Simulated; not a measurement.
A run for the program: R-B3LYP-D3(BJ)/def2-TZVP on tert-butanol (SMILES CC(C)(C)O).

Input for the program:
```yaml
crystal:
  periodic: [false, false, false]
  atoms:
    - {symbol: C, position_ang: [1.13376195, -0.81678172, -0.37236348]}
    - {symbol: C, position_ang: [0.05481061, 0.08904866, 0.23361486]}
    - {symbol: C, position_ang: [0.04629650, 1.44788837, -0.46589530]}
    - {symbol: C, position_ang: [-1.31939428, -0.58110440, 0.11404619]}
    - {symbol: O, position_ang: [0.35096097, 0.35307936, 1.59759163]}
    - {symbol: H, position_ang: [2.11359403, -0.36430379, -0.23885592]}
    - {symbol: H, position_ang: [1.13339367, -1.79117338, 0.11456787]}
    - {symbol: H, position_ang: [0.95541578, -0.96108545, -1.43429190]}
    - {symbol: H, position_ang: [-0.69706837, 2.09148946, -0.00389680]}
    - {symbol: H, position_ang: [-0.18478689, 1.33195240, -1.52068217]}
    - {symbol: H, position_ang: [1.01939732, 1.91944776, -0.36101987]}
    - {symbol: H, position_ang: [-2.07782672, 0.04532500, 0.57757291]}
    - {symbol: H, position_ang: [-1.31773436, -1.54903067, 0.61365151]}
    - {symbol: H, position_ang: [-1.57840530, -0.73182719, -0.93024059]}
    - {symbol: H, position_ang: [0.36758507, -0.48292441, 2.07620105]}
basis:
  gaussian:
    orbitals: def2-TZVP
hamiltonian:
  xc: b3lyp
  dispersion: d3bj
relax: {f_tol: 0.003, max_steps: 120}
scf: {lower_state_search: off}
```

The log:

```
WARN dft: RAYON_NUM_THREADS=6 ignored (pool sized by the plan → 6); use --threads N
Functional definition: B3LYP
these checks for a lower state are left out or cut short: stability, starts, cluster_reference, orbital_swaps, neighbouring_geometries, increment
integrals: 0.13 GiB planned
1311 factors; their error is unknown
mean field: 1.33 GiB planned
mean field evaluation 1: about -6346.4941 eV, gradient 8.3e1 eV
mean field evaluation 2: about -6334.8758 eV, gradient 1.1e2 eV
mean field evaluation 4: about -6361.2737 eV, gradient 6.0e0 eV
mean field evaluation 8: about -6361.3063 eV, gradient 6.7e-1 eV
mean field evaluation 16: about -6361.3070 eV, gradient 5.8e-4 eV
mean field -6361.30699260 eV, -233.7737201293 hartree, gradient 8.2e-6 eV, S^2 0.000000; 0 other end points of the search recorded, 0 dependent functions left out
the calculation of the forces begins
reference -6361.30727709 eV, -233.7737305841 hartree; 21, 21 occupied and 194, 194 virtual orbitals, 1311 factors
relax step   1: F+E_penalty+E_count = -6361.80349071 eV  Δ(F+E_penalty+E_count) = +0.000e0 eV  max|allowed force component| = 5.814e-1 eV/Å  Δτ_max = 0.0000 Å  (18 SCF iters, accepted)
these checks for a lower state are left out or cut short: stability, starts, cluster_reference, orbital_swaps, neighbouring_geometries, increment
integrals: 0.13 GiB planned
1311 factors; their error is unknown
mean field: 1.33 GiB planned
mean field -6361.31733090 eV, -233.7741000549 hartree, gradient 4.4e-6 eV, S^2 0.000000; 0 other end points of the search recorded, 0 dependent functions left out
the calculation of the forces begins
reference -6361.31761587 eV, -233.7741105274 hartree; 21, 21 occupied and 194, 194 virtual orbitals, 1311 factors
relax step   2: F+E_penalty+E_count = -6361.81243054 eV  Δ(F+E_penalty+E_count) = -8.940e-3 eV  max|allowed force component| = 3.245e-1 eV/Å  Δτ_max = 0.0230 Å  (21 SCF iters, accepted)
these checks for a lower state are left out or cut short: stability, starts, cluster_reference, orbital_swaps, neighbouring_geometries, increment
integrals: 0.13 GiB planned
1311 factors; their error is unknown
mean field: 1.32 GiB planned
mean field evaluation 32: about -6361.3203 eV, gradient 4.9e-4 eV
mean field -6361.32025206 eV, -233.7742074055 hartree, gradient 4.6e-6 eV, S^2 0.000000; 0 other end points of the search recorded, 0 dependent functions left out
the calculation of the forces begins
reference -6361.32053735 eV, -233.7742178895 hartree; 21, 21 occupied and 194, 194 virtual orbitals, 1311 factors
relax step   3: F+E_penalty+E_count = -6361.81486720 eV  Δ(F+E_penalty+E_count) = -2.437e-3 eV  max|allowed force component| = 4.339e-2 eV/Å  Δτ_max = 0.0153 Å  (21 SCF iters, accepted)
these checks for a lower state are left out or cut short: stability, starts, cluster_reference, orbital_swaps, neighbouring_geometries, increment
integrals: 0.13 GiB planned
1311 factors; their error is unknown
mean field: 1.33 GiB planned
mean field -6361.32019968 eV, -233.7742054806 hartree, gradient 4.6e-6 eV, S^2 0.000000; 0 other end points of the search recorded, 0 dependent functions left out
the calculation of the forces begins
reference -6361.32048481 eV, -233.7742159587 hartree; 21, 21 occupied and 194, 194 virtual orbitals, 1311 factors
relax step   4: F+E_penalty+E_count = -6361.81509001 eV  Δ(F+E_penalty+E_count) = -2.228e-4 eV  max|allowed force component| = 1.729e-2 eV/Å  Δτ_max = 0.0046 Å  (22 SCF iters, accepted)
these checks for a lower state are left out or cut short: stability, starts, cluster_reference, orbital_swaps, neighbouring_geometries, increment
integrals: 0.13 GiB planned
1311 factors; their error is unknown
mean field: 1.33 GiB planned
mean field -6361.32021989 eV, -233.7742062231 hartree, gradient 4.5e-6 eV, S^2 0.000000; 0 other end points of the search recorded, 0 dependent functions left out
the calculation of the forces begins
reference -6361.32050501 eV, -233.7742167011 hartree; 21, 21 occupied and 194, 194 virtual orbitals, 1311 factors
relax step   5: F+E_penalty+E_count = -6361.81511687 eV  Δ(F+E_penalty+E_count) = -2.686e-5 eV  max|allowed force component| = 4.806e-3 eV/Å  Δτ_max = 0.0014 Å  (22 SCF iters, accepted)
these checks for a lower state are left out or cut short: stability, starts, cluster_reference, orbital_swaps, neighbouring_geometries, increment
integrals: 0.13 GiB planned
1311 factors; their error is unknown
mean field: 1.33 GiB planned
mean field -6361.32022747 eV, -233.7742065016 hartree, gradient 4.5e-6 eV, S^2 0.000000; 0 other end points of the search recorded, 0 dependent functions left out
the calculation of the forces begins
reference -6361.32051259 eV, -233.7742169796 hartree; 21, 21 occupied and 194, 194 virtual orbitals, 1311 factors
relax step   6: F+E_penalty+E_count = -6361.81512311 eV  Δ(F+E_penalty+E_count) = -6.244e-6 eV  max|allowed force component| = 1.306e-3 eV/Å  Δτ_max = 0.0016 Å  (22 SCF iters, accepted)
Total energy: -6361.81540823 eV, -233.7924040592 hartree
Atom 0 at     1.135456    -0.815763    -0.376536 Å, force    -0.000142     0.001176    -0.000114 eV/Å
Atom 1 at     0.051157     0.083478     0.217568 Å, force     0.000045    -0.000377     0.000529 eV/Å
Atom 2 at     0.049246     1.449806    -0.456074 Å, force    -0.000038    -0.001306     0.001079 eV/Å
Atom 3 at    -1.322743    -0.578664     0.111342 Å, force     0.000256     0.001058    -0.000018 eV/Å
Atom 4 at     0.351166     0.350536     1.599675 Å, force     0.000326     0.001052    -0.000954 eV/Å
Atom 5 at     2.114854    -0.349875    -0.262950 Å, force     0.000618     0.000264    -0.000146 eV/Å
Atom 6 at     1.154561    -1.784216     0.130503 Å, force     0.000050    -0.000443     0.000556 eV/Å
Atom 7 at     0.958008    -0.999439    -1.437999 Å, force    -0.000261    -0.000512    -0.000424 eV/Å
Atom 8 at    -0.701763     2.094290     0.001881 Å, force    -0.000715     0.000348    -0.000029 eV/Å
Atom 9 at    -0.173464     1.354871    -1.519719 Å, force     0.000189    -0.000276    -0.000422 eV/Å
Atom 10 at     1.023717     1.926309    -0.344427 Å, force     0.000570     0.000213     0.000352 eV/Å
Atom 11 at    -2.083079     0.056217     0.567404 Å, force    -0.000380     0.000352     0.000406 eV/Å
Atom 12 at    -1.327053    -1.543472     0.625612 Å, force     0.000134    -0.000701     0.000148 eV/Å
Atom 13 at    -1.596008    -0.755867    -0.930703 Å, force    -0.000208    -0.000154    -0.000448 eV/Å
Atom 14 at     0.365944    -0.488210     2.074424 Å, force    -0.000444    -0.000695    -0.000515 eV/Å
Dipole moment:    -0.056888    -0.283050    -0.151387 e Å
Checks for a lower state left out: stability, starts, cluster_reference, orbital_swaps, neighbouring_geometries, increment
```

The calculation finished and met its thresholds.

Cost: roughly 60 core-seconds.
